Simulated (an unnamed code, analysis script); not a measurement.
# Calculated records

```
! title: MnSe: spin spirals and exchange
! method: PBE with U = 4 eV on Mn d (ortho-atomic projectors), PAW set soft_1; spin spirals by the generalised Bloch theorem, no spin–orbit coupling (and 2 further levels or steps)
! program: the unnamed code and analysis script 1
! settings of one run: cutoff 420 eV, 8×8×8 k-mesh, Fermi-Dirac occupations, smearing width 0.02 eV, cone angle 90 °, wavevectors 8, starting moments 4.56 0 μB
! notes: The database entry behind the starting cell differs from later determinations by our own check (about 0.4 % short). The program’s warnings: symmetry auto disabled. No spin model is given, since the independent points are too few for the number of shells that the script fitted.
! lowest point of the path: q = (0.5, 0.5, 0.5), -45.2 meV a magnetic atom from q = 0
! highest point: 0 meV a magnetic atom
CELL_PARAMETERS angstrom
0.00000 2.72000 2.72000
2.72000 0.00000 2.72000
2.72000 2.72000 0.00000
ATOMIC_POSITIONS crystal
Mn 0.00000 0.00000 0.00000
Se 0.50000 0.50000 0.50000
```

Measured cost of this study's runs, whether or not they are used above (unnamed code, MnSe, 2 atoms, cutoff 420 eV), on shared hosts:

| run | level | k-mesh | hardware | runs | wall time |
| --- | --- | --- | --- | --- | --- |
| SCF | PBE+U, spin-polarised | 6×6×6 | 4 threads of Arm Neoverse V2 | 1 | 1.6 s |
| SCF, from a saved state | PBE+U, spin spiral | 8×8×8 | 1 thread of Arm Neoverse V2 | 8 | 3.1 to 6.1 min each |

Each time is that of one step. Some steps read the files of earlier runs, which need not all be listed here.

[Logs and program files are shortened in this print: banners, set-up blocks, solver, clock and traceback lines can be left out without a mark of their own.]

[Logs are printed without paths, hosts, clocks, repeated set-up lines and the standing remarks that a program may print on its own settings, such as how far it seeks lower states.]

[Hosts, paths, dates, database ids (printed as entryN), source tags and the programs' standing remarks are cut or masked in the printed files.]
